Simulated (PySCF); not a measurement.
Gas-phase reaction: 4 SiCl3F + 2 SiF3 + F2 → 6 SiCl2F2

Energies from PySCF, thermal terms from the rigid-rotor harmonic-oscillator model, ideal gas at 1 bar. † marks an energy on the PBE0/def2-TZVP geometry and frequencies. Open shells (unrestricted): SiF3 (multiplicity 2); the rest are closed-shell singlets.

BLYP/def2-TZVP† gives ΔH°(298 K) = -1117 kJ.

**Question.** What do LDA/def2-TZVP†, HF/def2-TZVP†, PBE0/def2-QZVP† give?

**Answer.** LDA/def2-TZVP†: -1199 kJ; HF/def2-TZVP†: -1204 kJ; PBE0/def2-QZVP†: -1173 kJ. For scale, ΔH°(298 K) is -1117 kJ at this level, -1218 kJ at ωB97M-V/def2-TZVP†, and runs from -1233 to -1065 kJ over the 20 levels computed.
